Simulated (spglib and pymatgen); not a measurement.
An unreduced description of a crystal follows.

```cif
data_Ba4La4Sb8Se24
_chemical_formula_sum 'Ba4 La4 Sb8 Se24'
_space_group_name_H-M_alt 'P 1'
_space_group_IT_number 1
_cell_length_a 23.05472
_cell_length_b 4.43027
_cell_length_c 17.10164
_cell_angle_alpha 92.810
_cell_angle_beta 42.116
_cell_angle_gamma 92.084
loop_
_space_group_symop_operation_xyz
  'x, y, z'
loop_
_atom_site_label
_atom_site_type_symbol
_atom_site_fract_x
_atom_site_fract_y
_atom_site_fract_z
_atom_site_occupancy
Ba1 Ba 0.63782 0.88105 0.89381 1
Ba2 Ba 0.05642 0.35825 0.13081 1
Ba3 Ba 0.55642 0.88105 0.47521 1
Ba4 Ba 0.13782 0.35825 0.54941 1
La1 La 0.22022 0.32585 0.73221 1
La2 La 0.47402 0.91345 0.29241 1
La3 La 0.72022 0.91345 0.54621 1
La4 La 0.97402 0.32585 0.47841 1
Sb1 Sb 0.71662 0.32335 0.11631 1
Sb2 Sb 0.21662 0.91595 0.16931 1
Sb3 Sb 0.32002 0.88885 0.84271 1
Sb4 Sb 0.97762 0.91595 0.90831 1
Sb5 Sb 0.87422 0.88885 0.78851 1
Sb6 Sb 0.37422 0.35045 0.18191 1
Sb7 Sb 0.82002 0.35045 0.23611 1
Sb8 Sb 0.47762 0.32335 0.85531 1
Se1 Se 0.67582 0.86895 0.05611 1
Se2 Se 0.31512 0.94805 0.33971 1
Se3 Se 0.51842 0.86895 0.71351 1
Se4 Se 0.26002 0.31865 0.01011 1
Se5 Se 0.43422 0.92065 0.01451 1
Se6 Se 0.05432 0.85235 0.28341 1
Se7 Se 0.17582 0.37035 0.31111 1
Se8 Se 0.02132 0.84145 0.55831 1
Se9 Se 0.35992 0.79405 0.55801 1
Se10 Se 0.55432 0.38695 0.32681 1
Se11 Se 0.81512 0.29125 0.74891 1
Se12 Se 0.01842 0.37035 0.96851 1
Se13 Se 0.87912 0.94805 0.27571 1
Se14 Se 0.37912 0.29125 0.68491 1
Se15 Se 0.63992 0.38695 0.74121 1
Se16 Se 0.83432 0.79405 0.58361 1
Se17 Se 0.93422 0.31865 0.83591 1
Se18 Se 0.67292 0.39785 0.46631 1
Se19 Se 0.13992 0.85235 0.69781 1
Se20 Se 0.76002 0.92065 0.18871 1
Se21 Se 0.17292 0.84145 0.90671 1
Se22 Se 0.52132 0.39785 0.11791 1
Se23 Se 0.33432 0.44525 0.46661 1
Se24 Se 0.85992 0.44525 0.44101 1
```

Question: Find the space group, the conventional cell and the occupied Wyckoff positions.

Answer: Monoclinic, point group 2/m, Pearson symbol mP40; the primitive cell holds 40 atoms. Sites, in one of the equivalent choices of origin:

Space group P2₁/c (No. 14); a = 4.4303 Å, b = 15.4614 Å, c = 17.1016 Å, α = 90.00°, β = 92.81°, γ = 90.00°

| atom | site | symmetry | x | y | z |
|---|---|---|---|---|---|
| Ba | 4e | 1 | 0.2614 | 0.2093 | 0.1722 |
| La | 4e | 1 | 0.2938 | 0.3731 | 0.4070 |
| Sb | 4e | 1 | 0.2963 | 0.6305 | 0.0265 |
| Sb | 4e | 1 | 0.7308 | 0.4729 | 0.1967 |
| Se | 4e | 1 | 0.1744 | 0.0128 | 0.0585 |
| Se | 4e | 1 | 0.2493 | 0.1713 | 0.3725 |
| Se | 4e | 1 | 0.7673 | 0.2072 | 0.0217 |
| Se | 4e | 1 | 0.3010 | 0.4129 | 0.0893 |
| Se | 4e | 1 | 0.2218 | 0.8258 | 0.2202 |
| Se | 4e | 1 | 0.6716 | 0.0320 | 0.2046 |

Coordinates from mp-1201929 of the Materials Project (computed, not measured). By spglib and pymatgen, symprec 0.01 Å.
